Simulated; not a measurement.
This concerns the strain energy of MgO, cell A over cell B. The value is E(A) − E(B), in meV per atom.

A: MgO (wurtzite, P6₃mc), 4 atoms in the cell, strained: lattice held at the given values; this is a cell whose start was taken from, or built on, an entry of a structure database, and that this text hasn't matched to a measured one, k-point mesh 11×11×6 on the run's own vectors.
```
CELL_PARAMETERS angstrom
      3.17548     0.00000     0.00000
     -1.58774     2.75004     0.00000
      0.00000     0.00000     5.08254
ATOMIC_POSITIONS crystal
  Mg 0.33333 0.66667 0.01068
  Mg 0.66667 0.33333 0.51068
  O  0.33333 0.66667 0.39392
  O  0.66667 0.33333 0.89392
```

B: MgO (wurtzite, P6₃mc), 4 atoms in the cell, strained: lattice held at the given values; this is a cell whose start was taken from, or built on, an entry of a structure database, and that this text hasn't matched to a measured one, k-point mesh 10×10×6 on the run's own vectors.
```xyz
4
Lattice="3.3078 0.0000 0.0000 -1.6539 2.8646 0.0000 0.0000 0.0000 4.9829" Properties=species:S:1:pos:R:3 pbc="T T T"
Mg     0.0000     1.9098     0.0108
Mg     1.6539     0.9549     2.5022
O      0.0000     1.9098     2.0053
O      1.6539     0.9549     4.4968
```

Computed with an electronic-structure code (plane waves, PAW), its PAW set soft_1, cutoff 420 eV, 500 eV for r2SCAN. The structures are at rest with PBE, within the held lattices; other levels are single points on them. HSE06 runs on coarser k-point meshes, mended by the PBE difference between the two meshes. Neutral cells; Fermi-Dirac smearing of at most 0.05 eV in the solids, energies taken to zero width. The lattices are those relaxed with PBE or held as stated, so at other levels the solids can be strained, which adds to the spread. A dispersion term (D3(BJ), or D4 for r2SCAN) was computed beside these levels and is taken off wherever the name lacks it. Space groups of crystals are read within 0.01 Å. Nuclei at rest; no vibrational terms.

Give the value at the level r2SCAN.

25 meV/atom for A less B, so MgO (wurtzite, P6₃mc) (B) lies lower.

List the value at the remaining levels and say how far they part.


| Method | value (meV/atom) | less r2SCAN |
|---|---|---|
| PBE | 42 | 17 |
| HSE06 | 23 | -2 |

The levels shown span 19 meV/atom, from HSE06 (23) to PBE (42).

The program is a first-principles code.
